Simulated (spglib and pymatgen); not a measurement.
**SnI4 structure problem**

Space group Pa-3 (No. 205); a = 12.616 Å, b = 12.616 Å, c = 12.616 Å, α = 90.00°, β = 90.00°, γ = 90.00°

```tsv
atom	site	symmetry	x	y	z
Sn	8c	.3.	0.1317	0.1317	0.1317
I	8c	.3.	0.2546	0.2546	0.2546
I	24d	1	0.0041	0.2552	0.0134
```

Problem. List the spots of the zero-order Laue zone for the beam along [100].

Solution. one of each Friedel pair, out to 0.51 1/Å (kinematic intensities, thin crystal, no double diffraction; above 0.5 % of the strongest):

| hkl | g (1/Å) | d (Å) | I (%) |
|---|---|---|---|
| 021 | 0.177 | 5.642 | 5.8 |
| 0 2 -1 | 0.177 | 5.642 | 5.8 |
| 023 | 0.286 | 3.499 | 2.7 |
| 0 2 -3 | 0.286 | 3.499 | 2.7 |
| 040 | 0.317 | 3.154 | 69 |
| 004 | 0.317 | 3.154 | 69 |
| 025 | 0.427 | 2.343 | 2.9 |
| 0 2 -5 | 0.427 | 2.343 | 2.9 |
| 044 | 0.448 | 2.230 | 100 |
| 0 4 -4 | 0.448 | 2.230 | 100 |
| 061 | 0.482 | 2.074 | 1.8 |
| 0 6 -1 | 0.482 | 2.074 | 1.8 |
| 045 | 0.508 | 1.970 | 0.7 |
| 0 4 -5 | 0.508 | 1.970 | 0.7 |

Structure: Materials Project mp-23182, relaxed with DFT. (spglib and pymatgen; tolerance 0.01 Å.)
